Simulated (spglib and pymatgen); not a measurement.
## EuCuSeF structure problem

The cell below is in an arbitrary setting: basis, origin, orientation and order of atoms are not standard.

```
EuCuSeF
1.0
   -4.04465    -4.04465     0.00000
    0.00000    -4.04465     8.83025
    0.00000     0.00000     8.83025
Cu Eu F Se
2 2 2 2
Direct
  0.19003   0.62486   0.62474
  0.69003   0.62486   0.62474
  0.69003   0.12486   0.79262
  0.19003   0.12486   0.45686
  0.69003   0.62486   0.12474
  0.19003   0.62486   0.12474
  0.69003   0.12486   0.29727
  0.19003   0.12486   0.95221
```

Reduce this cell to its standard setting and name the space group.

Tetragonal, point group 4/mmm, Pearson symbol tP8; the primitive cell holds 8 atoms. Sites, in one of the equivalent choices of origin:

Space group P4/nmm, origin choice 1 (No. 129); a = 4.0446 Å, b = 4.0446 Å, c = 8.8302 Å, α = 90.00°, β = 90.00°, γ = 90.00°

```tsv
atom	site	symmetry	x	y	z
Eu	2c	4mm	0.5000	0.0000	0.3321
Cu	2a	-4m2	0.0000	0.0000	0.0000
Se	2c	4mm	0.0000	0.5000	0.1725
F	2b	-4m2	0.5000	0.5000	0.5000
```

The structure is the DFT-relaxed one (GGA, GGA+U or r2SCAN) of Materials Project entry mp-21356. (spglib and pymatgen; tolerance 0.01 Å.)
